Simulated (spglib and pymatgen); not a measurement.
The cell below is in an arbitrary setting: basis, origin, orientation and order of atoms are not standard.

```yaml
crystal:
  lattice:
    - [-8.89112, 8.55150, 1.48675]
    - [11.10429, 3.65349, -2.21520]
    - [10.10889, 4.68938, -5.49641]
  atoms:
    - { symbol: As, position: [0.14829, 0.83052, 0.09365] }
    - { symbol: As, position: [0.97345, 0.82532, 0.76848] }
    - { symbol: As, position: [0.63715, 0.81642, 0.10478] }
    - { symbol: As, position: [0.15125, 0.82532, 0.59068] }
    - { symbol: As, position: [0.31775, 0.33332, 0.92418] }
    - { symbol: As, position: [0.48162, 0.83052, 0.76031] }
    - { symbol: As, position: [0.31215, 0.82492, 0.92978] }
    - { symbol: As, position: [0.81495, 0.33332, 0.42698] }
    - { symbol: As, position: [0.81495, 0.83052, 0.42698] }
    - { symbol: As, position: [0.65645, 0.34982, 0.08548] }
    - { symbol: As, position: [0.99275, 0.34982, 0.74918] }
    - { symbol: As, position: [0.47865, 0.81642, 0.26328] }
    - { symbol: Co, position: [0.01815, 0.23692, 0.22378] }
    - { symbol: Co, position: [0.18695, 0.07452, 0.55498] }
    - { symbol: Co, position: [0.44375, 0.41562, 0.29818] }
    - { symbol: Co, position: [0.81495, 0.95852, 0.92698] }
    - { symbol: Co, position: [0.18615, 0.52922, 0.55578] }
    - { symbol: Co, position: [0.27155, 0.56842, 0.97038] }
    - { symbol: Co, position: [0.61175, 0.62732, 0.63018] }
    - { symbol: Co, position: [0.50255, 0.20572, 0.73938] }
    - { symbol: Co, position: [0.99025, 0.72452, 0.25168] }
    - { symbol: Co, position: [0.53365, 0.72452, 0.70828] }
    - { symbol: Co, position: [0.35865, 0.04672, 0.38328] }
    - { symbol: Co, position: [0.09625, 0.56842, 0.14568] }
    - { symbol: Co, position: [0.12735, 0.14292, 0.11458] }
    - { symbol: Co, position: [0.68705, 0.07472, 0.05488] }
    - { symbol: Co, position: [0.81495, 0.45842, 0.92698] }
    - { symbol: Co, position: [0.81495, 0.14292, 0.42698] }
    - { symbol: Co, position: [0.98745, 0.04672, 0.75448] }
    - { symbol: Co, position: [0.94285, 0.45842, 0.79908] }
    - { symbol: Co, position: [0.44295, 0.95852, 0.29898] }
    - { symbol: Co, position: [0.63965, 0.19862, 0.60228] }
    - { symbol: Co, position: [0.81495, 0.62732, 0.42698] }
    - { symbol: Co, position: [0.35835, 0.19862, 0.88358] }
    - { symbol: Co, position: [0.64245, 0.52922, 0.09948] }
    - { symbol: Co, position: [0.27125, 0.41562, 0.47068] }
```

Q: Determine the space group and list the independent atoms.

A: Hexagonal, point group -6m2, Pearson symbol hP36; the primitive cell holds 36 atoms. Sites, in one of the equivalent choices of origin:

Space group P-62m (No. 189); a = b = 11.8979 Å, c = 3.5819 Å, α = β = 90.00°, γ = 120.00°

```tsv
atom	site	symmetry	x	y	z
Co	3f	m2m	0.0000	0.3124	0.0000
Co	3f	m2m	0.2032	0.2032	0.0000
Co	6k	m..	0.1725	0.5437	0.5000
Co	3g	m2m	0.8721	0.8721	0.5000
Co	3g	m2m	0.3720	0.3720	0.5000
Co	6j	m..	0.2813	0.4566	0.0000
As	1a	-62m	0.0000	0.0000	0.0000
As	3f	m2m	0.0000	0.5028	0.0000
As	6k	m..	0.1585	0.3363	0.5000
As	2c	-6..	0.3333	0.6667	0.0000
```

Coordinates from mp-18206 of the Materials Project (computed, not measured). Analysis: spglib and pymatgen, 0.01 Å.
